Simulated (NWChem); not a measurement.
Two isomers of C$_{4}$H$_{5}$FO, each optimised at PBE0/def2-SVP with NWChem. Flexible species stand in one conformer each, which need not be the lowest. 

A: O=C1CC(F)C1
B: O(C=C)/C=C/F

Question: Which is lower in energy, by how much, and how do their other properties compare?

Answer: A is lower by 32.3 kcal/mol in electronic energy; with zero-point energies, B − A = 31.7 kcal/mol.
|  | A | B |
|---|---|---|
| highest occupied level (eV) | -7.35 | -6.56 |
| orbital gap (eV) | 6.53 | 6.56 |
| dipole (D) | 1.45 | 1.18 |
| highest harmonic frequency (cm⁻¹) | 3167 | 3309 |
| zero-point energy (kcal/mol) | 52.5 | 51.9 |
